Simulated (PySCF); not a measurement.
Gas-phase reaction: AlH2Cl + HCl → AlCl2 + 3 H

Method: PySCF energies (xtb for GFN2) plus ideal-gas RRHO corrections (1 bar). † marks an energy on the PBE0/def2-TZVP geometry and frequencies; other levels use their own. MP2 and CCSD(T) freeze the core. 6-31G* has spherical d functions here. Open shells (unrestricted): AlCl2 (multiplicity 2), H (multiplicity 2); the rest are closed-shell singlets. GFN2 has no spin-polarisation term. AlH2Cl: computed as isolated molecules; such fragments, hydroxides, amides, oligomers or adducts are transient or little studied in the gas. MP2 isn't extrapolated to the basis-set limit; its ΔH°(298 K) is 571.7 kJ in def2-SVP and 594.0 kJ in def2-TZVPP. CCSD(T) isn't extrapolated to the basis-set limit; its ΔH°(298 K) is 615.1 kJ in def2-SVP and 637.7 kJ in def2-TZVPP. The harmonic model lacks anharmonicity and excited electronic states, which grow with temperature; levels with a mode under 35 cm⁻¹ are left out.

| level | ΔE electronic, kJ | ΔH°(298 K), kJ | ΔS°(298 K), J/K | ΔG°(800 K), kJ |
|---|---|---|---|---|
| CCSD(T)/def2-SVP† | 653 | 615 | 194 | 451 |
| GFN2-xTB | 861 | 828 | 197 | 662 |
| HF/6-31G* | 481 | 440 | 194 | 276 |
| MP2/def2-SVP† | 610 | 572 | 194 | 408 |
| PBE/def2-TZVP† | 633 | 596 | 194 | 432 |
| r2SCAN/def2-TZVP† | 642 | 605 | 194 | 441 |
| LDA/def2-TZVP† | 704 | 666 | 194 | 503 |
ΔH° is lowest at HF/6-31G* and highest at GFN2-xTB. No reference value is set beside these.
